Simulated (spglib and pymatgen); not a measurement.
CeTiGe: a form to analyse

```
CeTiGe
1.0
    4.06242     0.00000     0.00000
    0.00000     4.06242     0.00000
    0.00000     0.00000     7.84513
Ce Ti Ge
2 2 2
Direct
  0.00000   0.50000   0.35451
  0.50000   0.00000   0.64549
  0.50000   0.50000   0.00000
  0.00000   0.00000   0.00000
  0.50000   0.00000   0.23086
  0.00000   0.50000   0.76914
```

**Question.** Compute the reciprocal basis b1, b2, b3 (a_i·b_j = 2π δ_ij).

**Answer.** rows in 1/Å:
```
1.5467  0.0000  0.0000
0.0000  1.5467  0.0000
0.0000  0.0000  0.8009
```

Zone volume 1.916 Å⁻³.

**Question.** Reduce the Γ-centred 8×8×5 Monkhorst–Pack mesh by symmetry and time reversal: how many points are left?

**Answer.** 45 of 320.

The structure is the DFT-relaxed one (GGA, GGA+U or r2SCAN) of Materials Project entry mp-19860. Worked out with spglib and pymatgen to 0.01 Å.
